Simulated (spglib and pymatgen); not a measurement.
Film: MnIr3, P6₃/mmc (No. 194), a = b = 5.4708 Å, c = 4.3291 Å, α = β = 90.00°, γ = 120.00°.

Substrate: Cu, Fm-3m (No. 225), a = b = c = 3.5774 Å, α = β = γ = 90.00°; face (001).

Q: How well do low-index faces of MnIr3 match Cu (001)? Give a small common cell within about 3 % in length and 1 % in angle.

A: One answer among several that fit: lattice matching after Zur and McGill, cells up to 250 Å², about 3 % in length and 1 % in angle, strain as put on the film; geometry alone, chemistry at the interface ignored.

```tsv
film face	film meshes	substrate meshes	area (Å²)	side 1 (Å)	side 2 (Å)	angle (°)	strain 1 (%)	strain 2 (%)
(001)	none	–	–	–	–	–	–	–
(100)	7	26	166.4	7.15	23.32	85.6	+2.6	-2.2
(110)	3	19	121.6	10.43	12.65	67.2	+0.1	-1.5
(101)	3	16	102.4	10.12	10.43	76.0	-2.9	+0.1
```

Cu: The structure is the DFT-relaxed one (GGA, GGA+U or r2SCAN) of Materials Project entry mp-30.

Coordinates from mp-865022 of the Materials Project (computed, not measured). Worked out with spglib and pymatgen to 0.01 Å.
